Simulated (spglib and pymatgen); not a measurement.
**LaNdCuO4 in I4mm**

Space group I4mm (No. 107); a = b = 3.991 Å, c = 12.508 Å, α = β = γ = 90.00°

```tsv
atom	site	symmetry	x	y	z
La	2a	4mm	0.0000	0.0000	0.3498
Nd	2a	4mm	0.0000	0.0000	0.6495
Cu	2a	4mm	0.0000	0.0000	0.0016
O	4b	2mm.	0.0000	0.5000	0.2477
O	4b	2mm.	0.0000	0.5000	0.0019
```

**Question.** Expand the sites to the full conventional cell.

**Answer.** 14 atoms, in fractional coordinates:

| atom | x | y | z |
|---|---|---|---|
| La | 0.0000 | 0.0000 | 0.3498 |
| La | 0.5000 | 0.5000 | 0.8498 |
| Nd | 0.0000 | 0.0000 | 0.6495 |
| Nd | 0.5000 | 0.5000 | 0.1495 |
| Cu | 0.0000 | 0.0000 | 0.0016 |
| Cu | 0.5000 | 0.5000 | 0.5016 |
| O | 0.0000 | 0.5000 | 0.2477 |
| O | 0.0000 | 0.5000 | 0.7477 |
| O | 0.5000 | 0.0000 | 0.2477 |
| O | 0.5000 | 0.0000 | 0.7477 |
| O | 0.0000 | 0.5000 | 0.0019 |
| O | 0.0000 | 0.5000 | 0.5019 |
| O | 0.5000 | 0.0000 | 0.0019 |
| O | 0.5000 | 0.0000 | 0.5019 |

Coordinates from mp-1222802 of the Materials Project (computed, not measured). Analysis: spglib and pymatgen, 0.01 Å.
